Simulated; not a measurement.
**How well the gap of BaTlBrCl2 (perovskite-derived) (P4/mmm) can be computed**

Wanted: the gap of BaTlBrCl2 (perovskite-derived) (P4/mmm) by functionals, hybrids and G0W0, carried to the basis limit, with what remains uncertain.

Method: density functionals, hybrids, G0W0, plane waves, PAW.

### Step 1. The structure

The structure is tetragonal, space group P4/mmm (No. 123). Conventional cell: a = 6.468 Å, b = 6.468 Å, c = 6.468 Å, α = 90.00°, β = 90.00°, γ = 90.00°. Nearest to Tl lie 8 Cl at 4.57 Å and 4 Br at 4.57 Å. Nearest to Ba lie 4 Cl at 3.23 Å and 2 Br at 3.23 Å. Cl has 2 Ba at 3.23 Å nearest. Nearest to Br lie 2 Ba at 3.23 Å. It derives from BaTlBr3. Farther neighbours and most contacts between anions are not listed.

The start is a generated structure, not a measured one. Spin-orbit coupling is left out unless a step names it. The default PAW set here is soft_2. Its files were made with PBE.

### Step 2. Relaxing the structure

Gaps follow bond lengths, so the structure is brought to rest first.

This step: DFT, PBEsol-D3(BJ), plane waves, PAW.

Input file input.yaml:

```yaml
crystal:
  lattice:
    - [6.4678527628, 0.0, 0.0]
    - [0.0, 6.4678527628, 0.0]
    - [0.0, 0.0, 6.4678527628]
  atoms:
    - { symbol: Tl, position: [0.0, 0.0, 0.0] }
    - { symbol: Ba, position: [0.5, 0.5, 0.5] }
    - { symbol: Cl, position: [0.0, 0.5, 0.5] }
    - { symbol: Br, position: [0.5, 0.5, 0.0] }
    - { symbol: Cl, position: [0.5, 0.0, 0.5] }
kpoints:
  mp_grid: { grid: [4, 4, 4] }
hamiltonian:
  xc: pbesol
  dispersion: d3bj
scf:
  occupations: { method: fermi_dirac, width: 0.02 }
relax:
  f_tol: 0.01
  max_steps: 100
  cell: {}
```

Launch:

```
> dft run input.yaml --threads 4 --pin off --max-ram 17510MiB --backend cpu --events-out ev --progress --plain --runs-dir out
```

Numbers of over 12 decimals in the logs are rounded to 6 here.

What it wrote:

```text
Engine: dft, aarch64-unknown-linux-gnu
Pseudopotentials: kind: paw
Pseudopotential: Tl, paw, valence charge 13, recommended cutoff 420 eV (normal), Tl.paw
Pseudopotential: Ba, paw, valence charge 10, recommended cutoff 420 eV (normal), Ba.paw
Pseudopotential: Cl, paw, valence charge 7, recommended cutoff 420 eV (normal), Cl.paw
Pseudopotential: Br, paw, valence charge 7, recommended cutoff 420 eV (normal), Br.paw
Functional definition: PBEsol
  exchange = pbesol_x
  correlation = pbesol_c
Crystal: 5 atoms, lattice volume = 270.570 Å³
Basis set: ecut = 420 eV, 5257 PW (Γ), exchange–correlation on 90×90×90 points (8 copies of the dense FFT grid, shifted against one another)
Bands: 27, of which v1, the nominal top of the filled ones, is band 22 counted from 1 (21 counted from 0)
Symmetry: 16 space group operations
Space group: P4/mmm (ITA 123), of the structure as read, at distance tolerance 6.5e-5 Å
k-points: 18 of 64
Non-local potential: Tl, projectors of the file, l = 0: 2, l = 1: 2, l = 2: 2, l = 3: 1
Non-local potential: Ba, projectors of the file, l = 0: 3, l = 1: 2, l = 2: 2, l = 3: 2
Non-local potential: Cl, projectors of the file, l = 0: 2, l = 1: 2, l = 2: 2
Non-local potential: Br, projectors of the file, l = 0: 2, l = 1: 2, l = 2: 2
PAW form: soft (Blöchl's): semilocal exchange-correlation on the pseudo side does not see the compensation charge
PAW frozen core: Tl, regenerated for the run's functional, and the local potential with it (the file was generated under x = pbe(κ = 0.804, μ = 0.219515), c = pbe(β = 0.066725))
PAW frozen core: Ba, regenerated for the run's functional, and the local potential with it (the file was generated under x = pbe(κ = 0.804, μ = 0.219515), c = pbe(β = 0.066725))
PAW frozen core: Cl, regenerated for the run's functional, and the local potential with it (the file was generated under x = pbe(κ = 0.804, μ = 0.219515), c = pbe(β = 0.066725))
PAW frozen core: Br, regenerated for the run's functional, and the local potential with it (the file was generated under x = pbe(κ = 0.804, μ = 0.219515), c = pbe(β = 0.066725))
PAW one-centre angular grid: Tl, 590 points (default); XC on 64 Gauss nodes
PAW one-centre angular grid: Ba, 194 points (default); XC on 64 Gauss nodes
PAW one-centre angular grid: Cl, 110 points (default); XC on 64 Gauss nodes
PAW one-centre angular grid: Br, 110 points (default); XC on 64 Gauss nodes
Initial density: superposition of atomic densities (neutral atoms: chi_scale 0, normalization atom), corrected by the library's trained network
Initial wavefunctions: pseudopotential atomic-orbital guess
Functional: x = pbesol(κ = 0.804, μ = 0.123457), c = pbesol(β = 0.046)
[...]
relax step   7: F+E_penalty+E_count = -22025.42243642 eV  Δ(F+E_penalty+E_count) = +1.952e-3 eV  max|allowed force component| = 2.643e-30 eV/Å  Δτ_max = 0.0000 Å  P = -0.017 GPa  Ω = 203.753 Å³  stress off target by 2.33e-2 GPa  SCF on the basis re-selected at this cell (its energy is not comparable with the rows above)  (6 SCF iters)
basis re-selected at this cell: Δ(F+E_penalty+E_count) = +1.952e-3 eV, ΔP = -0.005 GPa vs the last step (what re-selecting the basis moved, of the pressure what is left beyond the Pulay correction that the steps carried, after the strain that the cell walked since its last selection, with what the two solves' SCF thresholds leave and, on support functions, any second-order correction that the steps lacked; it is no measure of the basis error at this ecutwfc). The dense FFT grid was sized anew with the basis: this SCF ran on 40×40×45 points, the steps before it on 45×45×45, so part of this shift can come from that change (see relax.cell in the input reference). [rest of the remark cut]
SCF converged after 6 iterations
Free energy (F): -22025.422436 eV
Harris-Foulkes:  -22025.422436 eV  (|F-HF|=2.91e-11)
Internal energy: -22025.422436 eV  (E = F + TS)
E sigma→0 (E₀):  -22025.422436 eV
Fermi energy:    2.957354 eV
--- Per-component energies (eV) ---
  E_band       = -245.622066
  E_kinetic    = 956.561744
  E_local      = -2489.853435  (includes V_loc(G=0)·N_el)
  E_nonlocal   = 507.317500
  E_hartree    = 858.909714
  E_xc         = -869.610343
  E_vxc        = -624.302191  (∫ρ·V_xc dr)
  E_paw        = -18642.202678  (= ΣΔE_a)
  E_vpaw       = -313.165257  (= ΣTr[D̂ρ^β])
  E_aug_tail   = 0.000219  (compensation charges beyond the density's cutoff)
  E_ewald      = -2345.897934
  E_disp       = -1.086057  (pairwise vdW)
  E_core_change = 0.438833  (= ΣΔE_core)
  E_smearing   = -0.000000  (= −TS)
  E_closure    = -0.000000  (closes the sum)
  Σ components = -22025.422436   (vs F -22025.422436, Δ=0.00e0)
--- Forces (eV/Å), atoms counted from 1 ---
  atom   1  Tl    -0.00000000    -0.00000000     0.00000000
  atom   2  Ba     0.00000000     0.00000000     0.00000000
  atom   3  Cl     0.00000000    -0.00000000     0.00000000
  atom   4  Br     0.00000000     0.00000000     0.00000000
  atom   5  Cl     0.00000000     0.00000000     0.00000000
  max |Σ_I F_I| component: 5.32e-30 eV/Å
--- Stress (GPa, compression-positive) ---
       -0.023347       0.000000       0.000000
        0.000000      -0.023347       0.000000
        0.000000       0.000000      -0.005466
  P = ⅓ Tr σ = -0.0174 GPa (-0.174 kbar)
--- Relaxed structure (6 steps of the walk, 6 accepted, 1 SCFs on fresh bases) ---
  F+E_penalty+E_count = -22025.42243642 eV   max|allowed force component| = 2.643e-30 eV/Å   (the final SCF, on the basis selected at the relaxed cell)
  cell:  # Å, volume = 203.7529 Å³
    - [5.765961, 0, 0.0]
    - [0, 5.765961, 0.0]
    - [0.0, 0.0, 6.128588]
  atoms:
    - { symbol: Tl, position: [0, 0, 0.0] }
    - { symbol: Ba, position: [0.5, 0.5, 0.500000] }
    - { symbol: Cl, position: [0, 0.5, 0.500000] }
    - { symbol: Br, position: [0.5, 0.5, 0.0] }
    - { symbol: Cl, position: [0.5, 0, 0.500000] }
```

The job ended after 13 s (4 threads of Arm Neoverse V1, shared host; peak memory 0.67 GiB; 50 s of CPU time).

The steps of the relaxation:

```csv
step,energy less that of the first step (eV),largest force component (eV/Å),pressure (GPa),volume (Å³)
1,0.0000,0.0000,-3.01,270.57
2,-0.4318,0.0000,-2.56,247.28
3,-0.8296,0.0000,-1.22,217.85
4,-0.8677,0.0000,0.96,195.74
5,-0.8942,0.0000,-0.14,204.94
6,-0.8949,0.0000,-0.01,203.75
7*,-0.8930,0.0000,-0.02,203.75
```

Relaxation steps marked * repeat the geometry before them on a plane-wave basis chosen anew for their cell, so energy and pressure can jump there.

The run keeps the 16 symmetry operations that it works with, so distortions that break them were not tested.

```csv
"conventional cell, symmetrised",before,after,change
a (Å),6.468,5.766,-10.9 %
b (Å),6.468,5.766,-10.9 %
c (Å),6.468,6.129,-5.2 %
volume (Å³/atom),54.11,40.75,-24.7 %
```

The relaxed structure:

```xyz
5
Lattice="5.7660 0.0000 0.0000 0.0000 5.7660 0.0000 0.0000 0.0000 6.1286" Properties=species:S:1:pos:R:3 pbc="T T T"
Tl    0.0000    0.0000    0.0000
Ba    2.8830    2.8830    3.0643
Cl    0.0000    2.8830    3.0643
Br    2.8830    2.8830    0.0000
Cl    2.8830    0.0000    3.0643
```

### Step 3. PBEsol bands

Levels along a band path, at the cheap level, show where the edges lie and whether the meshes to come will hold them.

This step: DFT, PBEsol, plane waves, PAW.

Input file input.yaml:

```yaml
crystal:
  lattice:
    - [5.7659614978, 0.0, 0.0]
    - [0.0, 5.7659614978, 0.0]
    - [0.0, 0.0, 6.1285877857]
  atoms:
    - { symbol: Tl, position: [0.0, 0.0, 0.0] }
    - { symbol: Ba, position: [0.5, 0.5, 0.5] }
    - { symbol: Cl, position: [0.0, 0.5, 0.5] }
    - { symbol: Br, position: [0.5, 0.5, 0.0] }
    - { symbol: Cl, position: [0.5, 0.0, 0.5] }
kpoints:
  mp_grid: { grid: [4, 4, 4] }
  band_path:
    path:
      - [[0.0, 0.0, 0.0], [0.0, 0.5, 0.0], [0.5, 0.5, 0.0], [0.0, 0.0, 0.0], [0.0, 0.0, 0.5], [0.0, 0.5, 0.5], [0.5, 0.5, 0.5], [0.0, 0.0, 0.5]]
      - [[0.0, 0.5, 0.0], [0.0, 0.5, 0.5]]
      - [[0.5, 0.5, 0.0], [0.5, 0.5, 0.5]]
    npoints: 10
hamiltonian:
  xc: pbesol
scf:
  occupations: { method: fermi_dirac, width: 0.02 }
  n_extra_bands: 5
output:
  eigenvalues: true
  forces: true
  stress: true
  write_density: true
  write_potential: true
  elf: true
  volumetric_format: npy
```

What it wrote:

```text
[...]
Crystal: 5 atoms, lattice volume = 203.753 Å³
Basis set: ecut = 420 eV, 3953 PW (Γ), exchange–correlation on 80×80×90 points (8 copies of the dense FFT grid, shifted against one another)
Bands: 27, of which v1, the nominal top of the filled ones, is band 22 counted from 1 (21 counted from 0)
Symmetry: 16 space group operations
[...]
k-points: 18 of 64
[...]
SCF iter   1: F=—  HF=-22024.349590 eV  |F-HF|=—  |Δ(HF+E_count)|=         —  Δρ=2.63e-3  dr2=2.87e-2  ethr=1.77e-3  ⟨swp⟩=10.2  Hψ=2670  notcnv=0
[...]
SCF iter   6: F=-22024.336380 eV  HF=-22024.336379 eV  |F-HF|=2.83e-7  |Δ(HF+E_count)|=   1.83e-6  Δρ=6.26e-6  dr2=9.86e-8  ethr=2.27e-10  ⟨swp⟩=14.1  Hψ=4469  notcnv=0
SCF 1 converged in 6 iterations: F = -22024.336380 eV  dr2 = 9.86e-8
[...]
NSCF: frozen V_eff on 93 k-points
SCF converged after 6 iterations
Free energy (F): -22024.336380 eV
[...]
Internal energy: -22024.336380 eV  (E = F + TS)
E sigma→0 (E₀):  -22024.336380 eV
Fermi energy:    2.957238 eV
[...]
--- Stress (GPa, compression-positive) ---
        0.801754       0.000000       0.000000
        0.000000       0.801754       0.000000
        0.000000       0.000000       0.819067
  P = ⅓ Tr σ = 0.8075 GPa (8.075 kbar)
--- Band table (eV; the first three rows and the last of 18) ---
  k-point 0: bands = [... 18 lower, 0.9189, 1.2435, 1.2435, 1.3360, 5.8485, 6.0221, 6.0221, 6.8121, ... 1 higher]
  k-point 1: bands = [... 18 lower, 0.8444, 0.8444, 1.2282, 1.2282, 5.2056, 5.8857, 5.8857, 7.0408, ... 1 higher]
  k-point 2: bands = [... 18 lower, 0.7310, 0.7603, 1.2184, 1.2184, 4.7610, 5.7815, 5.7815, 7.0872, ... 1 higher]
  k-point 17: bands = [... 18 lower, 0.0389, 1.2138, 1.2731, 1.2731, 5.7210, 5.8302, 5.8302, 8.6913, ... 1 higher]
```

Run time: 4.4 s. Hardware: 4 threads; peak memory 0.63 GiB.

Numbers from this step:

| Property | Result |
| --- | --- |
| pressure | 0.8075 GPa |
| filled bands | 22 |
| gap | 3.224 eV |
| valence top at | Γ |
| conduction bottom at | X |
| least direct gap | 3.252 eV |

The gap is indirect, with the least direct gap 0.03 eV higher.

Electronic bands along the path, in eV, zero at the top of the highest nominally filled band:

```csv
point,band 19,band 20,band 21,band 22,band 23,band 24,band 25,band 26
Γ,-0.42,-0.09,-0.09,0.00,4.51,4.69,4.69,5.48
halfway,-0.45,-0.40,-0.10,-0.02,3.80,4.32,4.41,5.54
X,-0.45,-0.34,-0.09,-0.03,3.22,4.18,4.19,5.60
halfway,-0.55,-0.52,-0.27,-0.05,3.66,4.07,4.15,6.08
M,-0.70,-0.70,-0.12,-0.07,3.95,4.13,4.13,6.71
halfway,-0.61,-0.37,-0.34,-0.04,3.68,4.18,4.32,6.03
Γ,-0.42,-0.09,-0.09,0.00,4.51,4.69,4.69,5.48
halfway,-0.49,-0.49,-0.11,-0.11,3.87,4.55,4.55,5.70
Z,-0.60,-0.58,-0.12,-0.12,3.42,4.45,4.45,5.75
halfway,-0.66,-0.59,-0.21,-0.13,3.66,4.04,4.21,6.23
R,-0.74,-0.55,-0.14,-0.03,3.72,3.90,3.98,6.72
halfway,-0.90,-0.29,-0.19,-0.05,4.06,4.11,4.24,7.10
A,-1.30,-0.12,-0.06,-0.06,4.38,4.49,4.49,7.36
halfway,-0.90,-0.36,-0.22,-0.19,3.83,3.87,4.46,6.63
Z,-0.60,-0.58,-0.12,-0.12,3.42,4.45,4.45,5.75
jump to X,-0.45,-0.34,-0.09,-0.03,3.22,4.18,4.19,5.60
halfway,-0.62,-0.50,-0.17,-0.12,3.47,4.03,4.08,6.07
R,-0.74,-0.55,-0.14,-0.03,3.72,3.90,3.98,6.72
jump to M,-0.70,-0.70,-0.12,-0.07,3.95,4.13,4.13,6.71
halfway,-0.73,-0.26,-0.26,-0.12,4.17,4.29,4.29,6.98
A,-1.30,-0.12,-0.06,-0.06,4.38,4.49,4.49,7.36
```

Electrostatic potential energy in the ac plane at fractional y = 0.500, with atoms of Ba and Cl and Br within 0.2 Å of it. With pseudopotentials it is smooth inside the atoms' cores, unlike the true potential.

Ten even steps from '_' (-54 eV) to '@' (8 eV), each cell a mean:
```
@@@@@@@@@@%%::______**@@@@@@@@@@
@@@@@@@@@@@@**--::==%%@@@@@@@@@@
@@@@@@@@@@@@@@%%##%%@@@@@@@@@@@@
@@@@@@@@@@@@@@@@@@@@@@@@@@@@@@@@
@@@@@@@@@@@@@@%%%%%%@@@@@@@@@@@@
%%@@@@@@@@%%##******%%@@@@@@@@@@
--**%%@@@@##++----==**%%@@@@##==
__::##@@%%**--::::::==##@@%%++..
__::**@@%%**--::::::==##@@%%==__
::==##@@%%##==::::--++%%@@@@**::
**%%@@@@@@%%**====++##%%@@@@%%##
@@@@@@@@@@@@%%####%%%%@@@@@@@@@@
@@@@@@@@@@@@@@@@@@@@@@@@@@@@@@@@
@@@@@@@@@@@@@@@@%%@@@@@@@@@@@@@@
@@@@@@@@@@@@%%++++**%%@@@@@@@@@@
@@@@@@@@@@%%==____..##@@@@@@@@@@
@@@@@@@@@@%%::______++@@@@@@@@@@
```
Columns run along a (5.8 Å; values clipped at the 3rd and 97th percentile), rows up along c (6.1 Å). Atoms in or near the plane, at fractional coordinates: Ba at (0.50, 0.50), Cl at (0.00, 0.50), Br at (0.50, 0.00).

Valence density in the ac plane at fractional y = 0.500, with atoms of Ba and Cl and Br within 0.2 Å of it. It is the smooth field of the valence electrons, not physical close to the nuclei.

Ten even steps from '0' (0.0 e/Å³) to '9' (1.6 e/Å³), each cell a mean:
```
0000036536510000
0000024666310000
0000002333100000
0000000111000000
0000000111000000
3210002443100013
9731026887410258
6952147547621389
3962148426721397
9941137768521269
6420014675200135
1100001221000001
0000000111000000
0000001221100000
0000013554200000
0000025656410000
0000136315520000
```
Columns run along a (5.8 Å), rows up along c (6.1 Å). Atoms in or near the plane, at fractional coordinates: Ba at (0.50, 0.50), Cl at (0.00, 0.50), Br at (0.50, 0.00).

### Step 4. PBEsol+SOC

The many-body steps leave out spin-orbit coupling, so its effect is taken from a two-component run, with twice the bands.

This step: DFT, PBEsol with spin-orbit coupling, plane waves, PAW.

input.yaml, the sections that differ from step 3:

```yaml
kpoints:
  mp_grid: { grid: [4, 4, 4] }
  band_path:
    path:
      - [0.0, 0.0, 0.0]
      - [0.0, 0.5, 0.0]
      - [0.5, 0.5, 0.0]
      - [0.0, 0.0, 0.5]
      - [0.0, 0.5, 0.5]
      - [0.5, 0.5, 0.5]
    npoints: 1
scf:
  occupations: { method: fixed }
  n_extra_bands: 10
magnetization:
  noncollinear: true
  spin_orbit: true
# crystal, hamiltonian, output: as in step 3
```

What it wrote:

```text
[...]
non-collinear run that drives no moment, with spin-orbit: no starting moment large enough to seed its density (crystal.atoms[].spin), no starting occupations that ask for one, no magnetisation constraint and no magnetic field, so the semilocal B_xc is pinned to zero
Crystal: 5 atoms, lattice volume = 203.753 Å³
[...]
k-point 0: bands = [... 40 lower, 1.3402, 1.3402, 1.4420, 1.4420, 4.8348, 4.8348, 6.2973, 6.2973, ... 6 higher]
  k-point 1: bands = [... 40 lower, 1.1430, 1.1430, 1.3290, 1.3290, 4.5770, 4.5770, 5.7884, 5.7884, ... 6 higher]
  k-point 2: bands = [... 40 lower, 1.1014, 1.1014, 1.3221, 1.3221, 4.3084, 4.3084, 5.5250, 5.5250, ... 6 higher]
  k-point 17: bands = [... 40 lower, 1.2298, 1.2298, 1.3424, 1.3424, 4.7888, 4.7888, 6.1239, 6.1239, ... 6 higher]
[key lines of the parts left out:]
SCF converged after 9 iterations
Magnetization: |M| = 0.0000 μB,  M = (+0.0000, +0.0000, +0.0000) μB
Free energy (F): -22064.167483 eV
Fermi energy:    1.441976 eV
P = ⅓ Tr σ = 0.7794 GPa (7.794 kbar)
```

Run time: 19 s. Hardware: 4 threads; peak memory 1.2 GiB.

This step gave:

| Item | Value |
| --- | --- |
| pressure | 0.7794 GPa |
| gap | 2.669 eV |
| valence top at | Γ |
| conduction bottom at | X |
| least direct gap | 2.691 eV |

The gap stands −0.55 eV against PBEsol.

### Step 5. r2SCAN

r2SCAN sits between gradient functionals and hybrids in what it does to gaps, at little more than semilocal cost.

This step: DFT, r2SCAN, plane waves, PAW.

Changes to input.yaml since step 4:

```diff
@@ -23,9 +23,6 @@
 hamiltonian:
-  xc: pbesol
+  xc: r2scan
 scf:
   occupations: { method: fixed }
-  n_extra_bands: 10
-magnetization:
-  noncollinear: true
-  spin_orbit: true
+  n_extra_bands: 5
 output:
@@ -34,5 +31 @@
   stress: true
-  write_density: true
-  write_potential: true
-  elf: true
-  volumetric_format: npy
```

What it wrote:

```text
[...]
Crystal: 5 atoms, lattice volume = 203.753 Å³
Basis set: ecut = 500 eV, 5179 PW (Γ), exchange–correlation on 180×180×180 points (64 copies of the dense FFT grid, shifted against one another)
Bands: 27, of which v1, the nominal top of the filled ones, is band 22 counted from 1 (21 counted from 0)
Symmetry: 16 space group operations
[...]
k-points: 18 of 64
[...]
k-point 0: bands = [... 18 lower, 0.6208, 0.9443, 0.9443, 1.0650, 6.0454, 6.2498, 6.2498, 7.1726, ... 1 higher]
  k-point 1: bands = [... 18 lower, 0.5495, 0.5495, 0.9286, 0.9286, 5.4046, 6.1117, 6.1117, 7.4104, ... 1 higher]
  k-point 2: bands = [... 18 lower, 0.4303, 0.4452, 0.9182, 0.9182, 4.9576, 6.0046, 6.0046, 7.4592, ... 1 higher]
  k-point 17: bands = [... 18 lower, -0.2077, 0.8880, 0.9707, 0.9707, 5.9039, 6.0360, 6.0360, 9.1133, ... 1 higher]
[key lines of the parts left out:]
SCF converged after 6 iterations
Free energy (F): -22392.370718 eV
Fermi energy:    1.065033 eV
P = ⅓ Tr σ = 1.7105 GPa (17.105 kbar)
```

Run time: 5.4 s. Hardware: 4 threads; peak memory 0.92 GiB; 20 s of CPU time.

Numbers from this step:

* pressure: 1.711 GPa
* gap: 3.722 eV
* valence top at: Γ
* conduction bottom at: X
* least direct gap: 3.749 eV

The gap stands +0.50 eV against PBEsol.

### Step 6. HSE06

HSE06 mixes in a quarter of exact exchange at short range. Exchange couples all pairs of k points, which makes a full band path dear, so levels are read on the mesh and at chosen points.

This step: DFT, HSE06, plane waves, PAW.

Changes to input.yaml since step 5:

```diff
@@ -12,3 +12,3 @@
 kpoints:
-  mp_grid: { grid: [4, 4, 4] }
+  mp_grid: { grid: [4, 4, 2] }
   band_path:
@@ -23,3 +23,3 @@
 hamiltonian:
-  xc: r2scan
+  xc: hse06
 scf:
@@ -29,3 +29,5 @@
   eigenvalues: true
-  forces: true
-  stress: true
+  write_density: true
+  write_potential: true
+  elf: true
+  volumetric_format: npy
```

What it wrote:

```text
[...]
davidson cushion auto → on  (no smearing: the cushion is to keep the highest requested band from converging to the state above it; pin scf.eigensolver.cushion to override)
Crystal: 5 atoms, lattice volume = 203.753 Å³
Basis set: ecut = 420 eV, 3953 PW (Γ)
Bands: 27, of which v1, the nominal top of the filled ones, is band 22 counted from 1 (21 counted from 0)
Symmetry: 16 space group operations
[...]
k-points: 12 of 32
[...]
E sigma→0 (E₀):  -22356.083410 eV
Fermi energy:    0.609880 eV
[...]
--- Band table (eV; the first three rows and the last of 12) ---
  k-point 0: bands = [... 18 lower, 0.1615, 0.4150, 0.4150, 0.6099, 6.3330, 6.5324, 6.5324, 7.4139, ... 1 higher]
  k-point 1: bands = [... 18 lower, 0.0025, 0.0025, 0.3727, 0.3727, 5.1836, 6.2706, 6.2706, 7.7238, ... 1 higher]
  k-point 2: bands = [... 18 lower, 0.1480, 0.2405, 0.4175, 0.5936, 5.5902, 6.1238, 6.2283, 7.4804, ... 1 higher]
  k-point 11: bands = [... 18 lower, -0.7324, 0.3638, 0.5214, 0.5214, 6.1847, 6.3105, 6.3105, 9.2841, ... 1 higher]
[key lines of the parts left out:]
Free energy (F): -22356.083410 eV
```

Wall time 56 s (4 threads); peak memory 3.6 GiB.

This step gave:

* gap: 4.379 eV
* valence top at: Γ
* conduction bottom at: X
* least direct gap: 4.408 eV

The gap stands +1.16 eV against PBEsol.

(Part 1 of 2 ends here.)

[Paths, hosts, dates, memory and timing lines, banners, echoed tables and standing remarks are left out of the program output.]

[Logs are printed without paths, hosts, clocks, repeated set-up lines and the standing remarks that a program may print on its own settings, such as how far it seeks lower states.]

[Runs of the session that timed out or met a known fault of the program may be left out.]

[Cells called generated may have been cut or substituted from an entry of the Crystallography Open Database or the Materials Project.]

[Hosts, paths, dates, database ids (printed as entryN), source tags and the programs' standing remarks are cut or masked in the printed files.]
